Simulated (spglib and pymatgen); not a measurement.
```yaml
crystal:
  lattice:
    - [6.60287, 0.00000, 0.00000]
    - [-3.30143, 5.71825, 0.00000]
    - [0.00000, 0.00000, 4.94429]
  atoms:
    - { symbol: Dy, position: [0.33333, 0.66667, 0.75000] }
    - { symbol: Dy, position: [0.66667, 0.33333, 0.25000] }
    - { symbol: Hg, position: [0.16593, 0.33187, 0.25000] }
    - { symbol: Hg, position: [0.83407, 0.66813, 0.75000] }
    - { symbol: Hg, position: [0.83407, 0.16593, 0.75000] }
    - { symbol: Hg, position: [0.16593, 0.83407, 0.25000] }
    - { symbol: Hg, position: [0.66813, 0.83407, 0.25000] }
    - { symbol: Hg, position: [0.33187, 0.16593, 0.75000] }
```

Task: Give the reciprocal lattice vectors (with 2π) and the volume of the Brillouin zone.

Result: rows in 1/Å:
```
0.9516  0.5494  0.0000
0.0000  1.0988  0.0000
0.0000  0.0000  1.2708
```

Zone volume 1.329 Å⁻³.

Task: Reduce the Γ-centred 4×4×5 Monkhorst–Pack mesh by symmetry and time reversal: how many points are left?

Result: 12 of 80.

Coordinates from mp-864994 of the Materials Project (computed, not measured). Analysis: spglib and pymatgen, 0.01 Å.
